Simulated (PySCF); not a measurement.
Gas-phase reaction: F2O + O = 2 FO

Energies from PySCF (xtb for GFN2), thermal terms from the rigid-rotor harmonic-oscillator model, ideal gas at 1 bar. Table values come from the NASA 1993 polynomials. † marks an energy on the PBE0/def2-TZVP geometry and frequencies; other levels use their own. MP2 and CCSD(T) freeze the core. 6-31G* has spherical d functions here. Open shells (unrestricted): O (multiplicity 3, electronic degeneracy 9), FO (multiplicity 2, electronic degeneracy 4); the rest are closed-shell singlets. GFN2 has no spin-polarisation term. Spin-orbit splitting is ignored; it lowers the true energy and changes the entropy of O, FO. MP2 isn't extrapolated to the basis-set limit; its ΔH°(298 K) is -23.3 kJ in def2-SVP and -21.3 kJ in def2-TZVPP. CCSD(T) isn't extrapolated to the basis-set limit; its ΔH°(298 K) is -44.2 kJ in def2-SVP and -43.8 kJ in def2-TZVPP. The harmonic model lacks anharmonicity and excited electronic states, which grow with temperature; levels with a mode under 35 cm⁻¹ are left out. The table's entry may be an old estimate for F2O, FO (not checked at source).

```json
[
 {"level": "table", "ΔH°(298 K), kJ": "-56.1", "minus table": "-", "ΔG°(2500 K), kJ": "-105.9"},
 {"level": "CCSD(T)/def2-SVP†", "ΔH°(298 K), kJ": "-44.2", "minus table": "11.9", "ΔG°(2500 K), kJ": "-96.2"},
 {"level": "CCSD(T)/def2-TZVPP†", "ΔH°(298 K), kJ": "-43.8", "minus table": "12.3", "ΔG°(2500 K), kJ": "-95.8"},
 {"level": "GFN2-xTB", "ΔH°(298 K), kJ": "-171.9", "minus table": "-115.8", "ΔG°(2500 K), kJ": "-215.2"},
 {"level": "HF/6-31G*", "ΔH°(298 K), kJ": "-25.0", "minus table": "31.1", "ΔG°(2500 K), kJ": "-85.6"},
 {"level": "MP2/def2-SVP†", "ΔH°(298 K), kJ": "-23.3", "minus table": "32.8", "ΔG°(2500 K), kJ": "-75.3"},
 {"level": "MP2/def2-TZVPP†", "ΔH°(298 K), kJ": "-21.3", "minus table": "34.8", "ΔG°(2500 K), kJ": "-73.3"},
 {"level": "PBE/def2-TZVP†", "ΔH°(298 K), kJ": "-88.4", "minus table": "-32.3", "ΔG°(2500 K), kJ": "-140.4"},
 {"level": "r2SCAN/def2-TZVP†", "ΔH°(298 K), kJ": "-73.1", "minus table": "-17.0", "ΔG°(2500 K), kJ": "-125.1"},
 {"level": "ωB97M-V/def2-TZVP†", "ΔH°(298 K), kJ": "-62.4", "minus table": "-6.3", "ΔG°(2500 K), kJ": "-114.4"},
 {"level": "ωB97X-V/def2-TZVP†", "ΔH°(298 K), kJ": "-73.8", "minus table": "-17.7", "ΔG°(2500 K), kJ": "-125.8"}
]
```
